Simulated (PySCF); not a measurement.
Gas-phase reaction: 2 TaF5 + O2 ⇌ 2 TaOF3 + 4 F

Method: PySCF energies (xtb for GFN2) plus ideal-gas RRHO corrections (1 bar). † marks an energy on the PBE0/def2-TZVP geometry and frequencies; other levels use their own. Open shells (unrestricted): O2 (multiplicity 3), F (multiplicity 2); the rest are closed-shell singlets. GFN2 has no spin-polarisation term. Spin-orbit splitting is ignored; it lowers the true energy and changes the entropy of F. Ta: scalar-relativistic def2 core potential, no spin-orbit coupling. TaOF3: computed as isolated molecules; such fragments, hydroxides, amides, oligomers or adducts are transient or little studied in the gas.

GFN2-xTB gives ΔH°(298 K) = 1420 kJ.

**Question.** What do PBE0/def2-TZVP, PBE/def2-TZVP†, HF/def2-TZVP† give?

**Answer.** PBE0/def2-TZVP: 1242 kJ; PBE/def2-TZVP†: 1335 kJ; HF/def2-TZVP†: 836 kJ. For scale, ΔH°(298 K) is 1420 kJ at this level, 1269 kJ at ωB97M-V/def2-TZVP†, and runs from 836 to 1610 kJ over the 18 levels computed († marks an energy on the PBE0/def2-TZVP geometry).
